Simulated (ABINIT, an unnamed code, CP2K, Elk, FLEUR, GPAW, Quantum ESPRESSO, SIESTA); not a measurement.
Code comparison for BeS (F-43m, 2 atoms in the cell)

Self-consistent single point.

```xyz
2
Lattice="0.0000 2.3959 2.3959 2.3959 0.0000 2.3959 2.3959 2.3959 0.0000" Properties=species:S:1:pos:R:3 pbc="T T T"
Be     0.0000     0.0000     0.0000
S      3.5939     3.5939     3.5939
```

All programs got the same cell, k-point mesh and kind of occupations (some realise fixed ones as a very narrow smearing) (in the unnamed code's words: kpoints.mp_grid.grid = 8 8 8; scf.occupations.method = fixed); potentials, basis and cutoffs are each program's usual ones.

```csv
code,model,pressure (GPa),gap on the mesh (eV),k-points,cutoff
GPAW,"PBE, GPAW PAW datasets PBE (gpaw-data 1.0.1)",6.17,3.017,29,800 eV
unnamed code,"PBE, default PAW files",5.35,3.026,29,420 eV
Quantum ESPRESSO,"PBE, SSSP 1.1.2 efficiency (PBE) pseudopotentials",5.29,3.029,29,40 Ry
SIESTA,"GGA PBE, numerical atomic orbitals DZP, PseudoDojo PBE standard norm-conserving potentials (rewritten from UPF to PSML)",3.78,2.937,296,grid 300 Ry
ABINIT,"PBE, PAW (JTH v2.0 PBE PAW)",5.21,3.025,29,21 Ha
CP2K,"PBE, GPW, DZVP-MOLOPT-SR-GTH basis, GTH-PBE potentials (GTH_POTENTIALS)",5.32,4.244,260,grid 600 Ry
Elk,"PBE, all-electron FP-LAPW, Elk's shipped species files, APW+lo basis with extra local orbitals",–,3.025,43,rgkmax 7.5
FLEUR,"PBE, all-electron FLAPW (FLEUR), scalar-relativistic valence",–,3.028,29,Kmax 4 1/bohr
```

A dash marks a value that a program does not give, or that is left out as unsure.

Gaps are read on the mesh.

The spread over the programs that give each value: pressure within 2.39 GPa; gap on the mesh within 1.307 eV.

The starting cell comes from a database of computed structures (which also holds hypothetical and non-ambient phases and stackings), without a prior relaxation at this level. Its lattice was rescaled by a random factor within 2.5 % of one. On the unnamed code's run: In the base run, with a pressure of about 5 GPa the cell is away from its equilibrium volume at this level.

**Question.** Why do the programs differ, and what cannot be compared?

**Answer.** Differences of this kind can come from the potentials, where these differ, and from what each basis and cutoff leave unconverged. The valence holds different numbers of electrons (GPAW 8, the unnamed code 8, Quantum ESPRESSO 10, SIESTA 10, ABINIT 10, CP2K 10, FLEUR 10). The zero of total energies and Fermi levels follows the potentials and each program's conventions, so they are not compared here. SIESTA and CP2K use small atom-centred bases, whose incompleteness enters pressures, forces and empty levels differently from a plane-wave cutoff. Elk and FLEUR treat all electrons, but the usual bases taken here (sphere radii, linearisation, local orbitals, empty states) were not tested for convergence, so the values are no reference for the others. The unnamed code's pressure is given at a fixed set of plane waves, as the other plane-wave codes print theirs. The programs reduce the same mesh by symmetry to different extents, which changes the work and not the result. In the pressure, SIESTA (by 1.55) lies more than 1 GPa from the median of the plane-wave programs. In the gap, CP2K (by 1.219) lies more than 0.12 eV from the median of the plane-wave programs.

Keys are those of the unnamed code.
